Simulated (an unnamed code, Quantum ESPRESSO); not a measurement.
# N on fcc sites of Cu(111): the work function of the upper face at a withheld member of a series

**Set-up.** Quantum ESPRESSO 7.5, PBE, GBRV ultrasoft. Slabs of 3 layers, covered on the upper face; adsorbates and the top layer relax in a periodic cell, the rest is held (the clean slab relaxes both outer layers); a run under open boundaries (ESM, bc1) gives both vacuum levels. Cells of one to 9 surface sites carry the coverages, on meshes of like density; cold smearing of 0.02 Ry. The slabs take the lattice constants of the bulk relaxed by the same program. The series steps the coverage.

| coverage | work function of the upper face (eV) |
| --- | --- |
| 0 ML | 4.887 |
| 0.1111 ML | 5.281 |
| 0.1667 ML | 5.481 |
| 0.25 ML | 5.738 |
| 0.3333 ML | 6.165 |
| 0.5 ML | 6.565 |
| 0.6667 ML | 7.256 |

One more run was made and is withheld. What is the work function of the upper face at 1 ML?

**Worked estimate.** The rows at 0.5 ML and 0.6667 ML give a slope of (7.256 − (6.565))/(0.6667 − (0.5)) = 4.145, so a straight line gives 8.638 eV. A parabola through these and the row at 0.3333 ML gives 9.510 eV.

What the calculation gave: 7.465 eV. The line misses by +1.173 and the parabola by +2.045 eV. The line does better here.

Caveats: Thin slabs, one site and one ordered pattern a coverage; no reconstruction or subsurface sites; meshes differ a little between cells. Members without a usable value, or on the other side of zero field or charge, are not listed.

Wall times in the study that this comes from, which may hold more runs than are used here (Quantum ESPRESSO's pw.x, PBE, 3 to 28 atoms, k-mesh 4×4×1 to 10×10×1, cutoff 40 Ry), all on 8 MPI ranks of Arm Neoverse N1, shared host:

| run | runs | wall time |
| --- | --- | --- |
| relaxation of atoms | 8 | 18 s to 1.9 h each |
| SCF | 8 | 29 s to 35 min each |
